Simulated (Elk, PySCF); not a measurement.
An Elk input for a self-consistent single point of KCl (P1, 2 atoms in the cell) (DFT, LDA (PW92), all-electron FP-LAPW, Elk's shipped species files, APW+lo basis with extra local orbitals):

```
tasks
  0

rgkmax
  7.5

gmaxvr
  16.0

nxlo
  2

lorbcnd
  .true.

lmaxi
  2

stype
  0

swidth
  0.0001

maxscl
  100

avec
    0.0000000000    5.9372738192    5.9372738192
    5.9372738192    0.0000000000    5.9372738192
    5.9372738192    5.9372738192    0.0000000000

atoms
  2
  'K.in'
  1
  -0.0009270000  -0.0003860000  -0.0002600000    0.0 0.0 0.0
  'Cl.in'
  1
  0.5009270000  0.5003860000  0.5002600000    0.0 0.0 0.0

ngridk
  5 5 5
```

### Question
Write the same calculation as an input for PySCF.

### Answer
One input that does it (others would too):

```python
import numpy as np
from pyscf.pbc import gto, scf, dft

cell = gto.Cell()
cell.a = np.array([[0, 3.14187, 3.14187],
              [3.14187, 0, 3.14187],
              [3.14187, 3.14187, 0]])
cell.atom = '''
K        0.999073       0.999614        0.99974
Cl       0.500927       0.500386        0.50026
'''
cell.fractional = True
cell.basis = 'gth-dzvp-molopt-sr'
cell.pseudo = 'gth-pade'
cell.ke_cutoff = 60
cell.precision = 1e-07
cell.max_memory = 2000
cell.verbose = 4
cell.build()

kpts = cell.make_kpts([5, 5, 5])
mf = dft.KRKS(cell, kpts).multigrid_numint()
mf.xc = 'lda,pw'
mf.conv_tol = 1e-08
mf.max_cycle = 50
mf.kernel()

res = dict(e_tot=mf.e_tot, converged=mf.converged, nao=cell.nao, mesh=cell.mesh, nelectron=cell.nelectron)
np.savez('results.npz', **res)
eps, occ = np.array(mf.mo_energy), np.array(mf.mo_occ)
nk = len(mf.kpts)
res.update(mo_energy=eps, mo_occ=occ)
print('electrons per cell = %.6f' % (occ.sum() / nk))
full = 1.0
print('highest filled level = %.6f Ha, lowest empty level = %.6f Ha' % (eps[occ > full].max(), eps[occ <= full].min()))
np.savez('results.npz', **res)
```

Basis settings and potentials, where a program has them, do not carry over. This input uses DFT LDA, Gaussian basis gth-dzvp-molopt-sr, GTH pseudopotentials gth-pade, FFT density fitting with multigrid. LDA parametrisations can differ slightly between programs. Both were run: gap on the mesh 4.762 eV in Elk and 4.781 in PySCF.

On PySCF: the starting cell comes from a database of computed structures (which also holds hypothetical and non-ambient phases and stackings), without a prior relaxation at this level. Its atoms were displaced at random from the sites of space group no. 225. Values carry the incompleteness of an atom-centred basis.

On Elk: the starting cell comes from a database of computed structures (which also holds hypothetical and non-ambient phases and stackings), without a prior relaxation at this level. Its atoms were displaced at random from the sites of space group no. 225. Values depend on the basis (sphere radii, cutoffs, local orbitals), which need not be converged.
